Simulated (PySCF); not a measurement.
Gas-phase reaction: 3 Li₂O + 3 H₂O₂ = 6 LiOH + O₃

Computed with PySCF (xtb for GFN2) and rigid-rotor harmonic-oscillator thermochemistry at 1 bar. Table values come from the NASA 1993 polynomials. After a fit of one offset per element over all species, the range-separated, M06-2X, PBE0/def2-QZVP and CCSD(T)/def2-TZVPP enthalpies, where run, lie to one side of the table for O₃ (+19 kJ/mol): a fault of the table's entry, another state or a shared error of the levels is possible; this was not checked at source. S°(298 K) at PBE0/def2-TZVP differs from the NASA 1993 table for H₂O₂ (-8 J/mol/K); whether the harmonic model or the table's entry is off was not settled. † marks an energy on the PBE0/def2-TZVP geometry and frequencies; other levels use their own. MP2 freezes the core. 6-31G* has spherical d functions here. All species are closed-shell singlets. B3LYP is the form with VWN-RPA correlation. For Li the outer core is correlated in a valence basis, which is rough. No R ln 2 is added for the mirror-image form of H₂O₂. MP2 isn't extrapolated to the basis-set limit; its ΔH°(298 K) is -362.6 kJ in def2-SVP and -427.7 kJ in def2-TZVPP. The harmonic model lacks anharmonicity and excited electronic states, which grow with temperature; levels with a mode under 35 cm⁻¹ are left out. Strong static correlation: O₃. Internal rotation in H₂O₂ is treated as a harmonic vibration of one conformer, which makes the entropy rough. The table's entry may be an old estimate for Li₂O, LiOH (not checked at source). Warning, point group unlike the PBE0 one: H₂O₂ (GFN2-xTB).

```json
[
 {"level": "table", "ΔH°(298 K), kJ": "-354.3", "minus table": "-", "ΔG°(1600 K), kJ": "-574.7"},
 {"level": "B3LYP/6-31G*", "ΔH°(298 K), kJ": "-257.6", "minus table": "96.7", "ΔG°(1600 K), kJ": "-519.0"},
 {"level": "GFN2-xTB", "ΔH°(298 K), kJ": "-205.4", "minus table": "148.9", "ΔG°(1600 K), kJ": "-388.3"},
 {"level": "HF/6-31G*", "ΔH°(298 K), kJ": "-236.7", "minus table": "117.6", "ΔG°(1600 K), kJ": "-502.4"},
 {"level": "M06-2X/def2-TZVP†", "ΔH°(298 K), kJ": "-348.6", "minus table": "5.7", "ΔG°(1600 K), kJ": "-570.2"},
 {"level": "MP2/def2-SVP†", "ΔH°(298 K), kJ": "-362.6", "minus table": "-8.3", "ΔG°(1600 K), kJ": "-584.2"},
 {"level": "PBE/def2-SVP", "ΔH°(298 K), kJ": "-322.6", "minus table": "31.7", "ΔG°(1600 K), kJ": "-503.7"},
 {"level": "r2SCAN/def2-TZVP†", "ΔH°(298 K), kJ": "-399.6", "minus table": "-45.3", "ΔG°(1600 K), kJ": "-621.3"},
 {"level": "LDA/def2-TZVP†", "ΔH°(298 K), kJ": "-375.1", "minus table": "-20.8", "ΔG°(1600 K), kJ": "-596.7"},
 {"level": "ωB97X-V/def2-TZVP†", "ΔH°(298 K), kJ": "-365.2", "minus table": "-10.9", "ΔG°(1600 K), kJ": "-586.9"}
]
```
